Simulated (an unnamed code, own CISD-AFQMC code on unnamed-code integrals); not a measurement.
HFGe, SMILES `[F][GeH]` (lower singlet) (charge 0, multiplicity 1). This singlet lies 1.89 eV below the relaxed triplet at the level composite: frozen-core CCSD(T) with HF/cc-pVQZ and the correlation energy extrapolated as X^-3 from cc-pVTZ and cc-pVQZ, plus CCSDT(Q) minus CCSD(T) in cc-pVDZ // PBE0-D3(BJ)/def2-TZVP (unnamed code).

Cartesian coordinates (Å):
SMILES: [F][GeH]
```xyz
3

F      1.2787    -0.3408     0.0000
Ge    -0.0906     0.7594     0.0000
H     -1.1881    -0.4186     0.0000
```
Charge 0, multiplicity 1.

Frozen-core correlation energies in cc-pVDZ at a geometry from PBE0-D3(BJ)/def2-TZVP, on an HF energy of -2175.35888 Ha (<S^2> = 0.00). Wave-function levels are from the unnamed code, the walk from an own CISD-AFQMC code on the unnamed code integrals (time step 0.005/Ha, trial state from CCSD amplitudes, largest double 0.07).

```tsv
level	correlation energy (mHa)
MP2	-283.4
CCSD	-302.0
CCSD(T)	-308.5
CCSDT(Q)	-309.7
```

Question: What correlation energy does phaseless AFQMC give, and where does it lie among these levels?

Answer: -309.6 ± 0.4 mHa (one standard error). AFQMC minus each level: MP2 -26.2 mHa, CCSD -7.6 mHa, CCSD(T) -1.0 mHa, CCSDT(Q) +0.2 mHa.
